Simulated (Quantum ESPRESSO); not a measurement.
**Input and output of a self-consistent single point for In₃S₄ (P1, 14 atoms in the cell) (Quantum ESPRESSO)**

Level of theory: LDA (PZ), GBRV 1.5 ultrasoft (LDA) pseudopotentials (plane waves; Quantum ESPRESSO).

Input as run:

```fortran
&CONTROL
   calculation = 'scf',
   prefix = 'pwscf',
   outdir = './work',
   pseudo_dir = './',
   tprnfor = .true.,
   tstress = .true.,
/
&SYSTEM
   ibrav = 0,
   nat = 14,
   ntyp = 2,
   ecutwfc = 40,
   ecutrho = 200,
   occupations = 'smearing',
   smearing = 'fermi-dirac',
   degauss = 0.0099958,
/
&ELECTRONS
   conv_thr = 1.0d-9,
   mixing_beta = 0.5,
/
ATOMIC_SPECIES
In   114.8180  in_lda_v1.4.uspp.F.UPF
S     32.0600  s_lda_v1.4.uspp.F.UPF
ATOMIC_POSITIONS {crystal}
In    0.25532300    0.25468300    0.24104900
In    0.00156200   -0.00716400    0.00197900
In    0.12410400    0.62923000    0.63158300
In    0.62952500    0.62619200    0.12184300
In    0.62103700    0.12794700    0.63218500
In    0.63789700    0.62527500    0.61795300
S     0.39037400    0.87090700    0.86764700
S     0.38406800    0.38151400    0.84756300
S     0.86359900    0.39980800    0.87466100
S     0.37184300    0.38986900    0.38442400
S     0.86988100    0.86085000    0.86313600
S     0.38192600    0.84682900    0.38445000
S     0.86900300    0.86568400    0.39943200
S     0.84985900    0.37837800    0.38209500
K_POINTS {automatic}
3 3 3  0 0 0
CELL_PARAMETERS {angstrom}
   0.00000000     5.52841000     5.52841000
   5.52841000     0.00000000     5.52841000
   5.52841000     5.52841000     0.00000000
```

Output (repeated stretches shortened):

```
     G-vector sticks info
     --------------------
     sticks:   dense  smooth     PW     G-vecs:    dense   smooth      PW
     Sum        3013    2407    649               108907    78031   11017

     bravais-lattice index     =            0
     lattice parameter (alat)  =      14.7745  a.u.
     unit-cell volume          =    2280.4856 (a.u.)^3
     number of atoms/cell      =           14
     number of atomic types    =            2
     number of electrons       =       126.00
     number of Kohn-Sham states=           76
     kinetic-energy cutoff     =      40.0000  Ry
     charge density cutoff     =     200.0000  Ry
     scf convergence threshold =      1.0E-09
     mixing beta               =       0.5000
     number of iterations used =            8  plain     mixing
     Exchange-correlation=  SLA  PZ   NOGX NOGC
                           (   1   1   0   0   0   0   0)

     crystal axes: (cart. coord. in units of alat)
               a(1) = (   0.000000   0.707107   0.707107 )
               a(2) = (   0.707107   0.000000   0.707107 )
               a(3) = (   0.707107   0.707107   0.000000 )

     reciprocal axes: (cart. coord. in units 2 pi/alat)
               b(1) = ( -0.707107  0.707107  0.707107 )
               b(2) = (  0.707107 -0.707107  0.707107 )
               b(3) = (  0.707107  0.707107 -0.707107 )

     ./in_lda_v1.4.uspp.F.UPF
     Pseudo is Ultrasoft + core correction, Zval = 13.0
     Using radial grid of  889 points,  6 beta functions with:
     Q(r) pseudized with  6 coefficients,  rinner =    1.400   1.400   1.400
                                                       1.400   1.400

     ./s_lda_v1.4.uspp.F.UPF
     Pseudo is Ultrasoft + core correction, Zval =  6.0
     Using radial grid of  907 points,  6 beta functions with:
     Q(r) pseudized with  8 coefficients,  rinner =    1.300   1.300   1.300
   [... lines left out ...]
        k(    2) = (   0.2357023   0.2357023  -0.2357023), wk =   0.1481481
        k(    3) = (   0.4714045   0.0000000   0.0000000), wk =   0.1481481
        k(    4) = (  -0.0000000  -0.4714045   0.4714045), wk =   0.1481481
        k(    5) = (  -0.2357023  -0.2357023  -0.2357023), wk =   0.1481481
        k(    6) = (  -0.2357023   0.2357023   0.2357023), wk =   0.1481481
        k(    7) = (   0.2357023  -0.2357023   0.2357023), wk =   0.1481481
        k(    8) = (   0.0000000   0.4714045   0.0000000), wk =   0.1481481
        k(    9) = (   0.0000000   0.0000000   0.4714045), wk =   0.1481481
        k(   10) = (   0.0000000   0.4714045   0.4714045), wk =   0.1481481
        k(   11) = (  -0.4714045  -0.0000000  -0.4714045), wk =   0.1481481
        k(   12) = (   0.4714045   0.0000000  -0.4714045), wk =   0.1481481
        k(   13) = (   0.4714045   0.4714045  -0.0000000), wk =   0.1481481
        k(   14) = (  -0.4714045   0.4714045   0.0000000), wk =   0.1481481

     Dense  grid:   108907 G-vectors     FFT dimensions: (  72,  72,  72)

     Smooth grid:    78031 G-vectors     FFT dimensions: (  60,  60,  60)

     Initial potential from superposition of free atoms

     starting charge     116.9997, renormalised to     126.0000
     Self-consistent Calculation

     iteration #  1     ecut=    40.00 Ry     beta= 0.50
     Davidson diagonalization with overlap
     ethr =  1.00E-02,  avg # of iterations =  4.0

     total energy              =    -988.79537596 Ry
     estimated scf accuracy    <       9.53245772 Ry

     iteration #  2     ecut=    40.00 Ry     beta= 0.50
     Davidson diagonalization with overlap
     ethr =  7.57E-03,  avg # of iterations =  2.0

     total energy              =    -991.77140476 Ry
     estimated scf accuracy    <       0.78470989 Ry

     iteration #  3     ecut=    40.00 Ry     beta= 0.50
     Davidson diagonalization with overlap
     ethr =  6.23E-04,  avg # of iterations =  2.0

     total energy              =    -991.90197959 Ry
     estimated scf accuracy    <       0.03317917 Ry

   [... 8 blocks of this kind left out ...]

     iteration # 12     ecut=    40.00 Ry     beta= 0.50
     Davidson diagonalization with overlap
     ethr =  1.96E-11,  avg # of iterations =  2.0

     total energy              =    -991.91406314 Ry
     estimated scf accuracy    <          5.5E-09 Ry

     iteration # 13     ecut=    40.00 Ry     beta= 0.50
     Davidson diagonalization with overlap
     ethr =  4.34E-12,  avg # of iterations =  2.7
     End of self-consistent calculation

          k = 0.0000 0.0000 0.0000 (  9721 PWs)   bands (ev):

    -8.1236  -8.0929  -8.0568  -7.7777  -7.7580  -7.7190  -7.6618  -7.6406
    -7.6381  -7.6310  -7.6220  -7.6135  -7.5808  -7.5735  -7.5560  -7.5304
    -7.5272  -7.5205  -7.5189  -7.5091  -7.5068  -7.5014  -7.4865  -7.4797
    -7.4782  -7.4615  -7.4496  -7.4353  -7.4280  -7.4200  -6.9188  -5.9935
    -5.5235  -5.4910  -5.4520  -4.7460  -4.7264  -4.6906  -0.5002   0.1118
     0.3093   0.4209   0.4529   2.1032   2.1275   3.2311   3.2344   3.3135
     4.0061   4.0248   4.0903   4.6555   4.7143   4.7839   5.0635   5.1368
     5.1576   5.4648   5.4911   5.5460   5.5571   5.5608   5.5872   6.5531
     7.0031   7.0579   7.1687   8.8546   9.5590   9.5943   9.6100  10.8379
    10.9055  10.9504  11.6144  11.6713

          k = 0.2357 0.2357-0.2357 (  9735 PWs)   bands (ev):

    -8.0910  -8.0431  -7.9893  -7.8273  -7.8140  -7.7819  -7.7047  -7.6427
    -7.6316  -7.6193  -7.6166  -7.6014  -7.5901  -7.5745  -7.5608  -7.5282
    -7.5267  -7.5228  -7.5148  -7.5106  -7.5023  -7.5014  -7.4929  -7.4903
    -7.4843  -7.4698  -7.4529  -7.4495  -7.4397  -7.4234  -6.6598  -6.0702
    -5.6739  -5.3179  -5.2739  -4.9476  -4.9021  -4.8797  -0.0802   0.4900
     0.5307   0.6388   1.0646   2.3330   2.3646   2.5132   3.0195   3.1951
     3.2469   3.7072   3.8039   3.8368   4.2020   4.4545   4.5074   4.7295
     4.7620   5.1153   5.1391   5.3546   5.5219   5.5438   7.1520   7.5381
     7.8035   7.8782   8.0049   9.0877   9.9717  10.0588  10.1691  10.4557
    11.1203  11.1518  11.5118  11.6083

   [... 12 blocks of this kind left out ...]

     the Fermi energy is     7.6632 ev

!    total energy              =    -991.91406315 Ry
     estimated scf accuracy    <          8.5E-10 Ry
     smearing contrib. (-TS)   =      -0.02058201 Ry
     internal energy E=F+TS    =    -991.89348114 Ry

     The total energy is F=E-TS. E is the sum of the following terms:
     one-electron contribution =    -346.24709956 Ry
     hartree contribution      =     255.20205647 Ry
     xc contribution           =    -290.46411956 Ry
   [... lines left out ...]
     atom    2 type  1   force =     0.00930025   -0.00664285    0.00075298
     atom    3 type  1   force =    -0.01912864   -0.00630325   -0.00343680
     atom    4 type  1   force =     0.00618699   -0.00486324   -0.01750972
     atom    5 type  1   force =    -0.01283799   -0.01339777   -0.00627788
     atom    6 type  1   force =     0.00297808   -0.00440662   -0.00702986
     atom    7 type  2   force =    -0.01637996    0.01663678    0.01438942
     atom    8 type  2   force =     0.00216492   -0.00192756    0.01110565
     atom    9 type  2   force =    -0.00519638   -0.00475042    0.00281074
     atom   10 type  2   force =     0.00439537    0.01266502    0.01051350
     atom   11 type  2   force =     0.01239223   -0.00082361    0.00047746
     atom   12 type  2   force =    -0.00150388    0.00313897    0.00677352
     atom   13 type  2   force =     0.00965850    0.00404030   -0.00302202
     atom   14 type  2   force =     0.00433094    0.00069108    0.00332745

     Total force =     0.056445     Total SCF correction =     0.000044

          total   stress  (Ry/bohr**3)                   (kbar)     P=      -33.67
  -0.00020827   0.00001356  -0.00001273          -30.64        1.99       -1.87
   0.00001356  -0.00024772   0.00000285            1.99      -36.44        0.42
  -0.00001273   0.00000285  -0.00023067           -1.87        0.42      -33.93

   JOB DONE.
```

The run converged in 13 iterations.

The starting cell comes from a database of computed structures (which also holds hypothetical and non-ambient phases and stackings), without a prior relaxation at this level. Its atoms were displaced at random from the sites of space group no. 227. With a pressure of about -3 GPa the cell is away from its equilibrium volume at this level. The run gives no clean gap (levels at the Fermi energy touch, overlap or are partly filled at this smearing), which alone does not show that the compound is a metal.

Cost on one core of a shared machine: roughly 5 min.
